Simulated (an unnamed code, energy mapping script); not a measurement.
# InGaCoS4 monolayer: exchange couplings from total energies, part 2 of 2

How strongly do the moments of InGaCoS4 monolayer couple under PBE+U (3.5 eV)? The plan is to run several orders and fit a Heisenberg model.

PBE with U = 3.5 eV on Co d, ortho-atomic projectors; plane waves, U on orthogonalised atomic orbitals unless named otherwise, collinear spin, no spin–orbit coupling.

So far. Step 4 (Order 1: parallel, cell A of 14 atoms): The run ends ferromagnetic.

**5. Compensated +− start in cell A (14 atoms)**

This order reverses 4 of the 6 neighbours at 3.69 Å, counted for an average magnetic atom.

input.yaml reads:

```yaml
crystal:
  lattice:
    - [3.693168899, -2.89e-07, 0.0]
    - [-3.6931684, 6.396756464, 0.0]
    - [0.0, 0.0, 24.18827]
  atoms:
    - { symbol: In, position: [0.0, 0.0, 0.636235] }
    - { symbol: In, position: [0.0, 0.5, 0.636235] }
    - { symbol: S, position: [0.333333333, 0.333333334, 0.689932] }
    - { symbol: S, position: [0.333333333, 0.833333333, 0.689932] }
    - { symbol: S, position: [0.0, 0.0, 0.533794] }
    - { symbol: S, position: [0.0, 0.5, 0.533794] }
    - { symbol: Co, position: [0.666666667, 0.166666666, 0.489178], spin: 3.0 }
    - { symbol: Co, position: [0.666666667, 0.666666667, 0.489178], spin: -3.0 }
    - { symbol: S, position: [0.333333333, 0.333333334, 0.446204] }
    - { symbol: S, position: [0.333333333, 0.833333333, 0.446204] }
    - { symbol: Ga, position: [0.333333333, 0.333333334, 0.352331] }
    - { symbol: Ga, position: [0.333333333, 0.833333333, 0.352331] }
    - { symbol: S, position: [0.0, 0.0, 0.310068] }
    - { symbol: S, position: [0.0, 0.5, 0.310068] }
magnetization:
  spin_polarized: true
kpoints:
  mp_grid: { grid: [12, 6, 1] }
hamiltonian:
  xc: pbe
  hubbard:
    sites:
      - { species: Co, l: d, u_eff: 3.5 }
      - { site: 6, l: d, u_eff: 3.5, starting_ns: [{ spin: up, occupation_matrix: co4_major }, { spin: down, occupation_matrix: co4_minor }] }
      - { site: 7, l: d, u_eff: 3.5, starting_ns: [{ spin: up, occupation_matrix: co4_minor }, { spin: down, occupation_matrix: co4_major }] }
    projectors: ortho-atomic
    occupation_matrices:
      co4_major:
        matrix:
          - [0.972, 0.0, 0.0, 0.0, 0.0]
          - [0.0, 0.888, 0.0, 0.0, -0.07]
          - [0.0, 0.0, 0.888, -0.07, 0.0]
          - [0.0, 0.0, -0.07, 0.906, 0.0]
          - [0.0, -0.07, 0.0, 0.0, 0.906]
      co4_minor:
        matrix:
          - [0.962, 0.0, 0.0, 0.0, 0.0]
          - [0.0, 0.45, 0.0, 0.0, -0.363]
          - [0.0, 0.0, 0.45, -0.363, 0.0]
          - [0.0, 0.0, -0.363, 0.709, 0.0]
          - [0.0, -0.363, 0.0, 0.0, 0.709]
scf:
  occupations: { method: fermi_dirac, width: 0.05 }
output:
  eigenvalues: true
  write_density: true
  write_potential: true
  elf: true
  volumetric_format: npy
```

Run with:

```console
$ dft run input.yaml --threads 4 --pin off --max-ram 8192MiB --backend cpu --events-out ev --progress --plain --runs-dir out
```

Numbers of over 12 decimals in the logs are rounded to 6 here.

The program printed:

```text
[...]
Crystal: 14 atoms, lattice volume = 571.431 Å³
Basis set: ecut = 420 eV, 11185 PW (Γ)
Bands: 84, of which v1, the nominal top of the filled ones, is band 67 counted from 1 (66 counted from 0)
Symmetry: 2 space group operations
[...]
k-points: 25 of 72 (time reversal used)
[...]
Starting moments: Σ|m| = 6 μB on 2 of 14 sites
Starting magnetic order: antiferromagnet; a translation exchanges its spin sublattices: spin-degenerate at every k-point
[...]
WARN: the translation (0, 0.5, 0) carries every atom to within crystal.symmetry.tolerance of an atom of its element with the starting moment reversed, but both spin channels are solved: site 6 translated lies 1.41e-9 (fractional; 6.40e-9 Å) from site 7 (counted from 0 in this solve's list of atoms, which can differ from the deck's where the deck declares a space group, asks for a supercell or sets defects), and one c [...]
SCF iter   1: F=—  HF=-36236.382781 eV  |F-HF|=—  |Δ(HF+E_count)|=         —  Δρ=4.80e-2 (↑4.80e-2 ↓4.80e-2)  dr2=2.68e1  dr2_m=7.48e0  M=-0.000 μB ∫|m|=3.202 μB  β_m=0.30  ethr=3.10e-3  ⟨swp⟩=6.4  Hψ=17769  notcnv=0  defer=296
[...]
SCF iter  34: F=-36233.607245 eV  HF=-36233.607245 eV  |F-HF|=2.45e-8  |Δ(HF+E_count)|=   4.29e-9  Δρ=1.61e-6 (↑1.45e-6 ↓1.61e-6)  dr2=3.35e-8  dr2_m=5.64e-9  M=0.000 μB ∫|m|=3.275 μB  ethr=4.88e-11  ⟨swp⟩=1.0  Hψ=9344  notcnv=0
SCF 1 converged in 34 iterations: F = -36233.607245 eV  dr2 = 3.35e-8
[...]
SCF converged after 34 iterations
Magnetization: 0.0000 μB (67.0000 up, 67.0000 down)
Absolute magnetization: 3.2709 μB (∫|ρ↑−ρ↓|, with the PAW one-centre terms)
[...]
Per-site moments (μB) at R_I (Å): [(0.00519667, 1.022122), (-0.00519695, 1.022122), (-0.00784905, 1.029886), (0.00784894, 1.029886), (-0.021212, 0.985792), (0.021209, 0.985792), (1.280963, 0.978503), (-1.280905, 0.978503), (-0.011471, 0.936633), (0.011468, 0.936633), (0.00321741, 0.936633), (-0.00321805, 0.936633), (-0.00129539, 0.975415), (0.00129488, 0.975415)]
Free energy (F): -36233.607245 eV
[...]
Internal energy: -36233.576864 eV  (E = F + TS)
E sigma→0 (E₀):  -36233.592054 eV
Entropy (-TS):   -0.030381 eV (-2.170 meV/atom)
Fermi energy:    1.609712 eV
[...]
--- Specified on-site occupations, and those of the state reported ---
  electrons in the specified blocks: 15.6800 specified, 15.6527 found
[...]
--- Band table (eV; the first three rows and the last of 50) ---
  k-point 0 ↑: bands = [... 63 lower, 0.2215, 0.5031, 0.5049, 1.7532, 2.2319, 2.3343, 2.6413, 2.8660, ... 13 higher]
  k-point 1 ↑: bands = [... 63 lower, 0.1906, 0.4583, 0.5209, 1.6375, 2.2972, 2.6039, 2.9174, 2.9383, ... 13 higher]
  k-point 2 ↑: bands = [... 63 lower, 0.1954, 0.4253, 0.5188, 1.3428, 2.2256, 3.0576, 3.1393, 3.3832, ... 13 higher]
  k-point 24 ↓: bands = [... 63 lower, -0.0101, 0.0581, 0.3994, 1.1820, 1.4689, 3.4606, 3.5448, 3.9163, ... 13 higher]
Occupation matrices written to <dir>
```

Wall time 4 min (4 threads of Arm Neoverse V1, shared host); peak memory 3.3 GiB; 16 min of CPU time.

Spin moment in the sphere by atom:

```csv
atom,spin moment in the sphere (μB)
In1,0.01
In2,-0.01
S3,-0.01
S4,0.01
S5,-0.02
S6,0.02
Co7,1.28
Co8,-1.28
S9,-0.01
S10,0.01
Ga11,0.00
Ga12,0.00
S13,0.00
S14,0.00
```

The run ends antiferromagnetic, 100.37 meV a magnetic atom above the parallel order of its cell (energies taken at zero occupation width, not the printed F).

Spin density in the cb plane at fractional x = 0.333, with atoms of S and Ga within 0.2 Å of it.

Ten even steps from '0' (-2.75 × 1e-2 e/Å³) to '9' (2.73 × 1e-2 e/Å³), each cell a mean:
```
55555555555555555444555444444223444344555555
55555555555555555555554444455201344445555555
55555555555555555555554554456521345555555555
55555555555555555555555554443344455555555555
55555555555555555555555444431145555555555555
55555555555555555555455554443345555544555555
55555555555555555555445555544554444544455555
55555555555555555555554555555555413665554445
55555555555555555555554555555555414776544445
55555555555555555555555555555655445776544445
55555555555555555555555555555776555665544445
55555555555555555555555555544798655554444454
55555555555555555555555445543478654444444454
55555555555555555555545445556655544444444444
55555555555555555555544555568854444444444454
55555555555555555555555555556654444455444454
55555555555555555555555544555545555455544455
55555555555555555444455544444444586334455555
55555555555555555444455544444444585223455555
55555555555555555444455444444445554223455555
```
Columns run along c (16.0 Å, from fractional 0.00 to 0.66 of the cell), rows up along b (7.4 Å). Atoms in or near the plane, at fractional coordinates: S at (0.45, 0.33), S at (0.45, 0.83), Ga at (0.35, 0.33), Ga at (0.35, 0.83).

ELF in the cb plane at fractional x = 0.333, with atoms of S and Ga within 0.2 Å of it. It is the smooth field of the valence electrons, not physical close to the nuclei.

Values, 11 rows by 16 columns, each cell a mean:
```
0.14 0.34 0.23 0.37 0.75 0.65 0.19 0.21 0.10 0.38 0.78 0.81 0.41 0.04 0.00 0.00
0.02 0.17 0.07 0.43 0.49 0.58 0.12 0.03 0.05 0.50 0.39 0.81 0.61 0.08 0.00 0.00
0.06 0.22 0.15 0.41 0.71 0.70 0.13 0.09 0.06 0.46 0.70 0.85 0.52 0.06 0.00 0.00
0.35 0.58 0.36 0.20 0.50 0.35 0.34 0.48 0.18 0.24 0.54 0.51 0.16 0.01 0.00 0.00
0.55 0.70 0.46 0.06 0.13 0.16 0.48 0.66 0.25 0.21 0.17 0.07 0.01 0.00 0.00 0.00
0.31 0.54 0.34 0.24 0.58 0.42 0.32 0.42 0.17 0.26 0.61 0.59 0.21 0.01 0.00 0.00
0.05 0.21 0.13 0.42 0.66 0.68 0.13 0.07 0.06 0.47 0.63 0.84 0.55 0.07 0.00 0.00
0.02 0.17 0.08 0.43 0.52 0.61 0.12 0.03 0.05 0.50 0.44 0.82 0.60 0.08 0.00 0.00
0.17 0.38 0.25 0.33 0.73 0.60 0.21 0.26 0.11 0.35 0.76 0.77 0.36 0.03 0.00 0.00
0.51 0.68 0.44 0.09 0.22 0.20 0.45 0.62 0.24 0.21 0.26 0.19 0.04 0.00 0.00 0.00
0.48 0.66 0.43 0.11 0.29 0.22 0.44 0.60 0.23 0.21 0.32 0.25 0.06 0.00 0.00 0.00
```
Columns run along c (16.0 Å, from fractional 0.25 to 0.92 of the cell), rows up along b (7.4 Å). Atoms in or near the plane, at fractional coordinates: S at (0.69, 0.33), S at (0.69, 0.83), S at (0.45, 0.33), S at (0.45, 0.83), Ga at (0.35, 0.33), Ga at (0.35, 0.83).

**6. The fit**

Each energy difference is a sum of couplings weighted by the pairs that the order reverses. A few near shells are fitted to the differences by least squares. Energies are those extrapolated to zero occupation width, not the free energies F.

The orders side by side; each is measured from the parallel order in the same cell and on the same mesh:

```csv
order,atoms,energy (meV a magnetic atom),moments (μB),moments kept as typed,opposed neighbours at 3.69 Å
parallel,14,0.00,1.26,yes,0
compensated +−,14,100.37,1.28,yes,4
```

The Heisenberg fit (each pair counts twice, positive J is ferromagnetic):

```csv
pair,distance (Å),neighbours,J (meV)
Co–Co,3.69,6,12.5
```

These orders cannot tell some unfitted shells from fitted ones: the value at 3.69 Å holds J(3.69) + J(6.40); other unfitted shells add to the values wholly or in part. No temperature is drawn.

Limits of this fit: one energy difference fixes this value, which holds the part of every shell that the order reverses.

**7. Summary of results**

```yaml
lowest_order_tried: parallel
largest_fitted_value_a_combination_of_shells_co_co_at_3p69_a: 12.5 meV
```

**Reading.** Of the orders tried, InGaCoS4 monolayer prefers parallel moments under PBE+U (3.5 eV). Orders that were not tried, spirals among them, may lie lower. The largest fitted value is 13 meV, at 3.69 Å. It is a combination of shells that these orders cannot split, so neither its size nor its sign can be laid on that pair alone. The orders also reverse pairs at 6.40 Å, which are not fitted, so the fitted values hold their part too. No fitted order reverses the pairs at 7.39 Å, so their coupling is unknown and is set to zero in the model. 1 energy difference fixes 1 coupling with none to spare, so the fit tests nothing. In the fitted orders moments change by up to 1.7 % against the parallel run of the same cell, so their size stays put. Every order is gapless on its mesh at this level. In a metal exchange reaches farther, and a short model of fixed moments is less apt; where the compound is in fact an insulator, these couplings come from a wrongly metallic state. With a near shell that the orders cannot separate, no temperature is given.

[Logs and program files are shortened in this print: banners, set-up blocks, solver, clock and traceback lines can be left out without a mark of their own.]

[Logs are printed without paths, hosts, clocks, repeated set-up lines and the standing remarks that a program may print on its own settings, such as how far it seeks lower states.]

[Hosts, paths, dates, database ids (printed as entryN), source tags and the programs' standing remarks are cut or masked in the printed files.]

[Where a cell is said to come from a database of computed structures, the database is the Materials Project.]
